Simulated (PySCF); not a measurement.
Gas-phase reaction: 2 SiH₄ + 4 FO → H₃SiOH + 3 HOF + SiHF

Computed with PySCF and rigid-rotor harmonic-oscillator thermochemistry at 1 bar. † marks an energy on the PBE0/def2-TZVP geometry and frequencies; other levels use their own. MP2 freezes the core. 6-31G* has spherical d functions here. Open shells (unrestricted): FO (multiplicity 2); the rest are closed-shell singlets. Spin-orbit splitting is ignored; it lowers the true energy and changes the entropy of FO. B3LYP is the form with VWN-RPA correlation. H₃SiOH, SiHF: computed as isolated molecules; such fragments, hydroxides, amides, oligomers or adducts are transient or little studied in the gas. MP2 isn't extrapolated to the basis-set limit.

MP2/def2-TZVPP† gives ΔH°(298 K) = -1303 kJ.

Problem. What do B3LYP/6-31G*, PBE/def2-SVP, r2SCAN/def2-TZVP† give?

Solution. B3LYP/6-31G*: -987 kJ; PBE/def2-SVP: -1028 kJ; r2SCAN/def2-TZVP†: -1074 kJ. For scale, ΔH°(298 K) is -1303 kJ at this level, -1152 kJ at ωB97M-V/def2-TZVP†, and runs from -1571 to -767 kJ over the 20 levels computed.
